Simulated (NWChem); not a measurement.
C3H6Se; SMILES C(=C)[Se]C

```xyz
10

C     -0.1132    -2.4190     0.1312
C     -0.5666    -1.1990    -0.1663
Se     0.4554     0.3859    -0.0208
C     -1.0212     1.6413     0.1039
H      0.8841    -2.5876     0.5480
H     -0.7373    -3.2992    -0.0465
H     -1.5733    -1.0570    -0.5764
H     -1.6843     1.5423    -0.7664
H     -0.5812     2.6476     0.1025
H     -1.5853     1.4941     1.0341
```
Atoms are numbered in this order, from 1.

Program: NWChem. Pople sets run with spherical d functions. The geometry was optimised at PBE0/def2-SVP. Total energies compare along this basis series because the functional is fixed.

| level | basis functions | energy (Ha) | highest occupied level (eV) | orbital gap (eV) | dipole (D) | relative time |
|---|---|---|---|---|---|---|
| PBE0/STO-3G | 39 | -2491.0125 | -3.76 | 7.33 | 1.45 | 1 |
| PBE0/3-21G | 61 | -2507.0087 | -5.74 | 6.27 | 1.33 | 1 |
| PBE0/6-31G* | 86 | -2518.7141 | -5.82 | 6.17 | 1.55 | 4 |
| PBE0/6-311G** | 134 | -2519.0090 | -5.96 | 5.99 | 1.42 | 7 |

Relative times are rough (shared machine, one core).
